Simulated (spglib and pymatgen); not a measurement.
Space group Cmcm (No. 63); a = 2.8461 Å, b = 9.1804 Å, c = 7.1005 Å, α = 90.00°, β = 90.00°, γ = 90.00°

```
atom  site  symmetry       x       y       z
----  ----  --------  ------  ------  ------
V       4c       m2m  0.0000  0.4041  0.2500
Cr      8f       m..  0.0000  0.1408  0.0717
C       4c       m2m  0.0000  0.2505  0.7500
C       4b     2/m..  0.0000  0.5000  0.0000
```

**Question.** List all atoms of the conventional cell.

**Answer.** 20 atoms, in fractional coordinates:

```json
[
 {"atom": "V", "x": "0.0000", "y": "0.4041", "z": "0.2500"},
 {"atom": "V", "x": "0.0000", "y": "0.5959", "z": "0.7500"},
 {"atom": "V", "x": "0.5000", "y": "0.0959", "z": "0.7500"},
 {"atom": "V", "x": "0.5000", "y": "0.9041", "z": "0.2500"},
 {"atom": "Cr", "x": "0.0000", "y": "0.1408", "z": "0.0717"},
 {"atom": "Cr", "x": "0.0000", "y": "0.1408", "z": "0.4283"},
 {"atom": "Cr", "x": "0.0000", "y": "0.8592", "z": "0.5717"},
 {"atom": "Cr", "x": "0.0000", "y": "0.8592", "z": "0.9283"},
 {"atom": "Cr", "x": "0.5000", "y": "0.3592", "z": "0.5717"},
 {"atom": "Cr", "x": "0.5000", "y": "0.3592", "z": "0.9283"},
 {"atom": "Cr", "x": "0.5000", "y": "0.6408", "z": "0.0717"},
 {"atom": "Cr", "x": "0.5000", "y": "0.6408", "z": "0.4283"},
 {"atom": "C", "x": "0.0000", "y": "0.2505", "z": "0.7500"},
 {"atom": "C", "x": "0.0000", "y": "0.7495", "z": "0.2500"},
 {"atom": "C", "x": "0.5000", "y": "0.2495", "z": "0.2500"},
 {"atom": "C", "x": "0.5000", "y": "0.7505", "z": "0.7500"},
 {"atom": "C", "x": "0.0000", "y": "0.5000", "z": "0.0000"},
 {"atom": "C", "x": "0.0000", "y": "0.5000", "z": "0.5000"},
 {"atom": "C", "x": "0.5000", "y": "0.0000", "z": "0.0000"},
 {"atom": "C", "x": "0.5000", "y": "0.0000", "z": "0.5000"}
]
```

Coordinates from mp-4253 of the Materials Project (computed, not measured). (spglib and pymatgen; tolerance 0.01 Å.)
